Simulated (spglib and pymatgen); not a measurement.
```cif
data_Mo16O56Y16
_chemical_formula_sum 'Y16 Mo16 O56'
_space_group_name_H-M_alt 'Fd-3m :1'
_space_group_IT_number 227
_space_group_name_Hall 'F 4d 2 3 -1d'
_cell_length_a 10.42348
_cell_length_b 10.42348
_cell_length_c 10.42348
_cell_angle_alpha 90.000
_cell_angle_beta 90.000
_cell_angle_gamma 90.000
loop_
_atom_site_label
_atom_site_type_symbol
_atom_site_symmetry_multiplicity
_atom_site_Wyckoff_symbol
_atom_site_fract_x
_atom_site_fract_y
_atom_site_fract_z
_atom_site_occupancy
Y1 Y 16 c 0.12500 0.12500 0.12500 1
Mo1 Mo 16 d 0.62500 0.62500 0.62500 1
O1 O 8 a 0.00000 0.00000 0.00000 1
O2 O 48 f 0.00000 0.00000 0.28690 1
```

Question: List the strongest reflections for Fe Kα radiation (λ = 1.93735 Å).

Answer: Simulated powder pattern, Fe Kα, λ = 1.93735 Å (kinematic, ideal powder, no thermal factors, no anomalous dispersion; the 30 strongest lines at most, above 1 %, up to 2θ = 90°):

| 2θ (°) | d (Å) | I/Imax (%) | hkl |
|---|---|---|---|
| 35.90 | 3.143 | 1.5 | (311) |
| 37.56 | 3.009 | 100 | (222) |
| 43.64 | 2.606 | 26 | (400) |
| 63.43 | 1.843 | 49 | (440) |
| 76.11 | 1.571 | 41 | (622) |
| 80.16 | 1.504 | 8.4 | (444) |

Structure: Materials Project mp-18265, relaxed with DFT. By spglib and pymatgen, symprec 0.01 Å.
